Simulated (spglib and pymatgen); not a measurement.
**NdSb$_{2}$Au structure problem**

This cell was written in a non-standard basis with a shifted origin.

```yaml
crystal:
  lattice:
    - [10.91897, 1.91478, 2.35051]
    - [-10.67784, 0.89181, -5.75695]
    - [-10.08250, 4.25147, -2.94676]
  atoms:
    - { symbol: Au, position: [0.10094, 0.02560, 0.57135] }
    - { symbol: Au, position: [0.60094, 0.02560, 0.07135] }
    - { symbol: Nd, position: [0.84394, 0.26860, 0.32835] }
    - { symbol: Nd, position: [0.85794, 0.78260, 0.31435] }
    - { symbol: Sb, position: [0.27321, 0.69787, 0.89908] }
    - { symbol: Sb, position: [0.42867, 0.35333, 0.74362] }
    - { symbol: Sb, position: [0.60094, 0.52560, 0.07135] }
    - { symbol: Sb, position: [0.10094, 0.52560, 0.57135] }
```

### Question
What is the symmetry of this crystal? Give space group, standard cell and sites.

### Answer
Tetragonal, point group 4/mmm, Pearson symbol tP8; the primitive cell holds 8 atoms. Sites, in one of the equivalent choices of origin:

Space group P4/nmm, origin choice 1 (No. 129); a = b = 4.4203 Å, c = 10.4344 Å, α = β = γ = 90.00°

```json
[
 {"atom": "Nd", "site": "2c", "symmetry": "4mm", "x": "0.5000", "y": "0.0000", "z": "0.2430"},
 {"atom": "Sb", "site": "2a", "symmetry": "-4m2", "x": "0.0000", "y": "0.0000", "z": "0.0000"},
 {"atom": "Sb", "site": "2c", "symmetry": "4mm", "x": "0.0000", "y": "0.5000", "z": "0.3277"},
 {"atom": "Au", "site": "2b", "symmetry": "-4m2", "x": "0.5000", "y": "0.5000", "z": "0.5000"}
]
```

Structure: Materials Project mp-1079312, relaxed with DFT. By spglib and pymatgen, symprec 0.01 Å.
